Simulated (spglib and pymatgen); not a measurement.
**PrNi4B in P6/mmm**

```cif
data_B2Ni8Pr2
_chemical_formula_sum 'Pr2 Ni8 B2'
_space_group_name_H-M_alt 'P6/mmm'
_space_group_IT_number 191
_space_group_name_Hall '-P 6 2'
_cell_length_a 5.08989
_cell_length_b 5.08989
_cell_length_c 7.02301
_cell_angle_alpha 90.000
_cell_angle_beta 90.000
_cell_angle_gamma 120.000
loop_
_atom_site_label
_atom_site_type_symbol
_atom_site_symmetry_multiplicity
_atom_site_Wyckoff_symbol
_atom_site_fract_x
_atom_site_fract_y
_atom_site_fract_z
_atom_site_occupancy
Pr1 Pr 1 a 0.00000 0.00000 0.00000 1
Pr2 Pr 1 b 0.00000 0.00000 0.50000 1
Ni1 Ni 2 c 0.33333 0.66667 0.00000 1
Ni2 Ni 6 i 0.50000 0.50000 0.29416 1
B1 B 2 d 0.33333 0.66667 0.50000 1
```

Question: What layers does a cut along (110) meet, and what is the surface unit cell?

Answer: Surface mesh 7.023 Å × 8.816 Å, angle 90.0°, area 61.91 Å². The stacking repeats (up to a lateral shift) every 2.545 Å. Layers (atoms within 0.1 Å grouped), per mesh:

```tsv
layer	height (Å)	atoms	gap to next (Å)
1	0.00	Ni4	1.27
2	1.27	B2 Ni4 Pr2	1.27
```

Structure: Materials Project mp-1101772, relaxed with DFT. (spglib and pymatgen; tolerance 0.01 Å.)
